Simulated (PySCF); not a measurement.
Gas-phase reaction: Ga2F6 + 4 H2 → 2 GaH + 6 HF

Computed with PySCF and rigid-rotor harmonic-oscillator thermochemistry at 1 bar. † marks an energy on the PBE0/def2-TZVP geometry and frequencies; other levels use their own. CCSD(T) freezes the core. 6-31G* has spherical d functions here. All species are closed-shell singlets. B3LYP is the form with VWN-RPA correlation. Ga: all electrons, no relativistic terms. Ga2F6, GaH: computed as isolated molecules; such fragments, hydroxides, amides, oligomers or adducts are transient or little studied in the gas. CCSD(T) isn't extrapolated to the basis-set limit. The harmonic model lacks anharmonicity and excited electronic states, which grow with temperature; levels with a mode under 35 cm⁻¹ are left out. Soft modes under 120 cm⁻¹ make the harmonic entropy rough for Ga2F6.

ΔH° and ΔS° at 298 K: B3LYP/6-31G* 997 kJ, 495 J/K; CCSD(T)/def2-SVP† 870 kJ, 491 J/K; HF/def2-TZVP† 764 kJ, 491 J/K.

With the heat capacities included, give log10 K (1 bar) at 800, 1200, 1600, 1800, 2000 K from B3LYP/6-31G*, CCSD(T)/def2-SVP†, HF/def2-TZVP†.


| T (K) | B3LYP/6-31G* | CCSD(T)/def2-SVP† | HF/def2-TZVP† |
|---|---|---|---|
| 800 | -40.0 | -31.9 | -25.0 |
| 1200 | -19.0 | -13.7 | -9.0 |
| 1600 | -8.7 | -4.8 | -1.3 |
| 1800 | -5.3 | -1.8 | 1.3 |
| 2000 | -2.6 | 0.5 | 3.3 |
